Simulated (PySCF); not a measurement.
Gas-phase reaction: 2 SiHCl₃ + 2 Si₂H₅ → 3 H₂ + 6 SiHCl

Energies from PySCF, thermal terms from the rigid-rotor harmonic-oscillator model, ideal gas at 1 bar. † marks an energy on the PBE0/def2-TZVP geometry and frequencies; other levels use their own. CCSD(T) freezes the core. Open shells (unrestricted): Si₂H₅ (multiplicity 2); the rest are closed-shell singlets. Si₂H₅, SiHCl: computed as isolated molecules; such fragments, hydroxides, amides, oligomers or adducts are transient or little studied in the gas. CCSD(T) isn't extrapolated to the basis-set limit; its ΔH°(298 K) is 863.9 kJ in def2-SVP and 873.6 kJ in def2-TZVPP. The harmonic model lacks anharmonicity and excited electronic states, which grow with temperature; levels with a mode under 35 cm⁻¹ are left out. Internal rotation in Si₂H₅ is treated as a harmonic vibration of one conformer, which makes the entropy rough.

ΔH° and ΔS° at 298 K: CCSD(T)/def2-SVP† 864 kJ, 687 J/K; PBE/def2-SVP 901 kJ, 684 J/K; PBE0/def2-QZVP† 949 kJ, 687 J/K; PBE0/def2-SVP† 974 kJ, 687 J/K; PBE0/def2-TZVP 952 kJ, 687 J/K; r2SCAN/def2-TZVP† 1007 kJ, 687 J/K.

Problem. With the heat capacities included, give log10 K (1 bar) at 500, 800, 1600, 2000, 2500 K from CCSD(T)/def2-SVP†, PBE/def2-SVP, PBE0/def2-QZVP†, PBE0/def2-SVP†, PBE0/def2-TZVP, r2SCAN/def2-TZVP†.

Solution. 
| T (K) | CCSD(T)/def2-SVP† | PBE/def2-SVP | PBE0/def2-QZVP† | PBE0/def2-SVP† | PBE0/def2-TZVP | r2SCAN/def2-TZVP† |
|---|---|---|---|---|---|---|
| 500 | -54.3 | -58.3 | -63.2 | -65.8 | -63.5 | -69.2 |
| 800 | -20.5 | -23.1 | -26.1 | -27.7 | -26.3 | -29.8 |
| 1600 | 6.9 | 5.5 | 4.2 | 3.4 | 4.1 | 2.3 |
| 2000 | 12.2 | 11.0 | 9.9 | 9.3 | 9.9 | 8.4 |
| 2500 | 16.2 | 15.1 | 14.4 | 13.9 | 14.3 | 13.2 |
